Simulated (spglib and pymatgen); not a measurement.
Space group P-62m (No. 189); a = 7.552 Å, b = 7.552 Å, c = 3.983 Å, α = 90.00°, β = 90.00°, γ = 120.00°

| atom | site | symmetry | x | y | z |
|---|---|---|---|---|---|
| Ce | 3f | m2m | 0.0000 | 0.5878 | 0.0000 |
| In | 3g | m2m | 0.7483 | 0.7483 | 0.5000 |
| Ir | 1a | -62m | 0.0000 | 0.0000 | 0.0000 |
| Ir | 2d | -6.. | 0.3333 | 0.6667 | 0.5000 |

Q: Describe the stacking of atomic layers parallel to (100) and the surface mesh of an ideal cut.

A: Surface mesh 3.983 Å × 7.552 Å, angle 90.0°, area 30.08 Å². The stacking repeats (up to a lateral shift) every 6.540 Å. Layers (atoms within 0.1 Å grouped), per mesh:

```csv
layer,height (Å),atoms,gap to next (Å)
1,0.00,In,0.53
2,0.53,Ir,0.52
3,1.05,Ce,1.15
4,2.20,Ce,0.52
5,2.71,Ir,0.53
6,3.25,In,1.65
7,4.89,Ce In Ir,1.65
```

Coordinates from mp-20449 of the Materials Project (computed, not measured). Analysis: spglib and pymatgen, 0.01 Å.
